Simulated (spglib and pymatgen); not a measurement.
```cif
data_La8O16Se4Si4
_chemical_formula_sum 'La8 Si4 Se4 O16'
_space_group_name_H-M_alt 'Pbcm'
_space_group_IT_number 57
_space_group_name_Hall '-P 2c 2b'
_cell_length_a 6.29911
_cell_length_b 7.33314
_cell_length_c 11.21226
_cell_angle_alpha 90.000
_cell_angle_beta 90.000
_cell_angle_gamma 90.000
loop_
_atom_site_label
_atom_site_type_symbol
_atom_site_symmetry_multiplicity
_atom_site_Wyckoff_symbol
_atom_site_fract_x
_atom_site_fract_y
_atom_site_fract_z
_atom_site_occupancy
La1 La 4 c 0.60696 0.25000 0.00000 1
La2 La 4 d 0.12456 0.03741 0.25000 1
Si1 Si 4 c 0.11155 0.25000 0.00000 1
Se1 Se 4 d 0.41984 0.39750 0.25000 1
O1 O 8 e 0.26618 0.07826 0.03244 1
O2 O 8 e 0.04714 0.76832 0.11563 1
```

Q: Decompose the zone-centre vibrations into irreducible representations and say which are IR or Raman active.

A: Point group mmm, 32 atoms in the primitive cell, 96 modes. Γ = 12Ag + 14B1g + 12B2g + 10B3g + 10Au + 12B1u + 14B2u + 12B3u. Acoustic: B1u + B2u + B3u. IR active: 11B1u + 13B2u + 11B3u. Raman active: 12Ag + 14B1g + 12B2g + 10B3g. Silent: 10Au. (Labels as in phonopy's character tables, standard setting.)

Structure: Materials Project mp-17834, relaxed with DFT. By spglib and pymatgen, symprec 0.01 Å.
